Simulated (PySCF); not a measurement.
Gas-phase reaction: 3 SiF₂ + 3 SiO₂ ⇌ 2 Si₃O₃ + 3 F₂

Computed with PySCF (xtb for GFN2) and rigid-rotor harmonic-oscillator thermochemistry at 1 bar. † marks an energy on the PBE0/def2-TZVP geometry and frequencies; other levels use their own. CCSD(T) freezes the core. 6-31G* has spherical d functions here. All species are closed-shell singlets. Si₃O₃: computed as isolated molecules; such fragments, hydroxides, amides, oligomers or adducts are transient or little studied in the gas. CCSD(T) isn't extrapolated to the basis-set limit; its ΔH°(298 K) is 1063.8 kJ in def2-SVP and 1173.6 kJ in def2-TZVPP. The harmonic model lacks anharmonicity and excited electronic states, which grow with temperature; levels with a mode under 35 cm⁻¹ are left out. Soft modes under 120 cm⁻¹ make the harmonic entropy rough for Si₃O₃. Warning, large T1 diagnostic: SiO₂ (CCSD(T)/def2-TZVPP†).

ΔH° and ΔS° at 298 K: BLYP/def2-TZVP† 1241 kJ, -198 J/K; CCSD(T)/def2-TZVPP† 1174 kJ, -198 J/K; GFN2-xTB 1569 kJ, -189 J/K; HF/6-31G* 1075 kJ, -207 J/K.

Task: With the heat capacities included, give log10 K (1 bar) at 600, 1200, 1400, 1800, 2000 K from BLYP/def2-TZVP†, CCSD(T)/def2-TZVPP†, GFN2-xTB, HF/6-31G*.

Result: 
| T (K) | BLYP/def2-TZVP† | CCSD(T)/def2-TZVPP† | GFN2-xTB | HF/6-31G* |
|---|---|---|---|---|
| 600 | -118.2 | -112.3 | -146.1 | -104.2 |
| 1200 | -63.8 | -60.8 | -77.2 | -57.0 |
| 1400 | -55.9 | -53.4 | -67.3 | -50.2 |
| 1800 | -45.4 | -43.5 | -54.0 | -41.1 |
| 2000 | -41.8 | -40.0 | -49.3 | -37.9 |
